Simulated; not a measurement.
Band structure of Mg₃Ga (Pmm2, 4 atoms in the cell).

```yaml
crystal:
  lattice:
    - [3.26695, 0.00000, 0.00000]
    - [0.00000, 4.82397, 0.00000]
    - [0.00000, 0.00000, 5.08283]
  atoms:
    - { symbol: Mg, position: [0.00000, 0.00000, 0.67965] }
    - { symbol: Mg, position: [0.00000, 0.50000, 0.31526] }
    - { symbol: Mg, position: [0.50000, 0.50000, 0.82816] }
    - { symbol: Ga, position: [0.50000, 0.00000, 0.17693] }
```

Level of theory: PBEsol, default PAW files made with PBE (plane waves).

Settings: basis.ecutwfc = 30.9 Ry; kpoints.mp_grid.grid = 8 6 5; hamiltonian.xc = pbesol; hamiltonian.pseudopotentials = {kind: paw} (the program's default PAW files); scf.occupations.method = cold; scf.occupations.width = 0.0073 Ry; kpoints.band_path.npoints = 10.

The starting cell comes from a database of computed structures (which also holds hypothetical and non-ambient phases and stackings), without a prior relaxation at this level. Its lattice was rescaled by a random factor within 2.5 % of one.

Levels in eV from the Fermi level, bands 19 to 25:
```json
[
 {"point": "Γ", "19": "-3.30", "20": "-2.73", "21": "-2.39", "22": "-1.21", "23": "2.73", "24": "3.43", "25": "3.86"},
 {"point": "X", "19": "-4.61", "20": "-0.05", "21": "0.18", "22": "0.24", "23": "0.30", "24": "1.27", "25": "1.51"},
 {"point": "S", "19": "-3.42", "20": "-3.09", "21": "-2.57", "22": "0.71", "23": "1.53", "24": "2.01", "25": "2.33"},
 {"point": "Y", "19": "-6.27", "20": "-1.85", "21": "-1.28", "22": "-1.16", "23": "0.06", "24": "5.02", "25": "5.20"},
 {"point": "Z", "19": "-6.37", "20": "-1.52", "21": "-0.81", "22": "-0.31", "23": "-0.06", "24": "4.26", "25": "4.59"},
 {"point": "U", "19": "-3.58", "20": "-3.14", "21": "-2.70", "22": "0.96", "23": "2.02", "24": "2.68", "25": "2.98"},
 {"point": "R", "19": "-2.71", "20": "-2.26", "21": "-2.13", "22": "-1.62", "23": "-0.78", "24": "-0.66", "25": "-0.66"},
 {"point": "T", "19": "-5.07", "20": "-4.96", "21": "-4.54", "22": "4.58", "23": "5.35", "24": "5.48", "25": "5.78"}
]
```

Bands cross the Fermi level along this path, so the cell is metallic at this level.

Keys are those of the program.
